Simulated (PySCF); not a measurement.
Gas-phase reaction: AlH + 2 HCl ⇌ AlH3 + 2 Cl

Computed with PySCF and rigid-rotor harmonic-oscillator thermochemistry at 1 bar. † marks an energy on the PBE0/def2-TZVP geometry and frequencies; other levels use their own. 6-31G* has spherical d functions here. Open shells (unrestricted): Cl (multiplicity 2, electronic degeneracy 6); the rest are closed-shell singlets. Spin-orbit splitting is ignored; it lowers the true energy and changes the entropy of Cl. B3LYP is the form with VWN-RPA correlation. AlH3: computed as isolated molecules; such fragments, hydroxides, amides, oligomers or adducts are transient or little studied in the gas. The harmonic model lacks anharmonicity and excited electronic states, which grow with temperature; levels with a mode under 35 cm⁻¹ are left out.

ΔH° and ΔS° at 298 K: B3LYP/6-31G* 256 kJ, -18 J/K; B3LYP/def2-TZVP† 288 kJ, -17 J/K; BLYP/def2-TZVP† 297 kJ, -17 J/K; HF/6-31G* 119 kJ, -18 J/K.

Task: With the heat capacities included, give log10 K (1 bar) at 800, 1000, 1600, 1800, 2500 K from B3LYP/6-31G*, B3LYP/def2-TZVP†, BLYP/def2-TZVP†, HF/6-31G*.

Result: 
```tsv
T (K)	B3LYP/6-31G*	B3LYP/def2-TZVP†	BLYP/def2-TZVP†	HF/6-31G*
800	-17.6	-19.6	-20.2	-8.6
1000	-14.2	-15.8	-16.3	-7.0
1600	-9.0	-10.0	-10.3	-4.5
1800	-8.0	-8.9	-9.2	-4.0
2500	-5.7	-6.4	-6.6	-2.9
```
